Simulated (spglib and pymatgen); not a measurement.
# Nd₂Pd₂Pb structure problem

Nd₂Pd₂Pb: tetragonal, a = 7.9928 Å, b = 7.9928 Å, c = 3.7960 Å, α = 90.00°, β = 90.00°, γ = 90.00°.

Q: Give the spacings of the planes (-1 3 2) and (-1 2 1) and the angle between them.

A: d(-1 3 2) = 1.518 Å, d(-1 2 1) = 2.602 Å, angle between normals 11.2°; both lie in the zone [-1 -1 1].

Q: Give the spacings of the planes (023) and (1 -2 2) and the angle between them.

A: d(023) = 1.206 Å, d(1 -2 2) = 1.676 Å, angle between normals 44.3°; both lie in the zone [10 3 -2].

Q: Compute d for (-2 1 1) and (120) and their interplanar angle.

A: d(-2 1 1) = 2.602 Å, d(120) = 3.574 Å, angle between normals 90.0°; both lie in the zone [-2 1 -5].

The structure is the DFT-relaxed one (GGA, GGA+U or r2SCAN) of Materials Project entry mp-1205552. Analysis: spglib and pymatgen, 0.01 Å.
